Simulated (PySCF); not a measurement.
Gas-phase reaction: GeHCl3 + 6 GeH3 = 3 GeHCl + 4 GeH4

Method: PySCF energies plus ideal-gas RRHO corrections (1 bar). † marks an energy on the PBE0/def2-TZVP geometry and frequencies; other levels use their own. CCSD(T) freezes the core. Open shells (unrestricted): GeH3 (multiplicity 2); the rest are closed-shell singlets. B3LYP is the form with VWN-RPA correlation. Ge: all electrons, no relativistic terms. GeH3, GeHCl: computed as isolated molecules; such fragments, hydroxides, amides, oligomers or adducts are transient or little studied in the gas. CCSD(T) isn't extrapolated to the basis-set limit; its ΔH°(298 K) is -426.6 kJ in def2-SVP and -449.7 kJ in def2-TZVPP. The harmonic model lacks anharmonicity and excited electronic states, which grow with temperature; levels with a mode under 35 cm⁻¹ are left out.

```
level                ΔE electronic, kJ  ΔH°(298 K), kJ  ΔS°(298 K), J/K  ΔG°(2500 K), kJ
-------------------  -----------------  --------------  ---------------  ---------------
B3LYP/def2-TZVP†                  -516            -505              -46             -358
CCSD(T)/def2-TZVPP†               -461            -450              -46             -303
M06-2X/def2-TZVP†                 -405            -394              -46             -247
PBE/def2-SVP                      -485            -473              -47             -324
PBE/def2-TZVP†                    -490            -478              -46             -331
ωB97X-V/def2-TZVP†                -496            -484              -46             -337
```
ΔH° is lowest at B3LYP/def2-TZVP† and highest at M06-2X/def2-TZVP†. No reference value is set beside these.
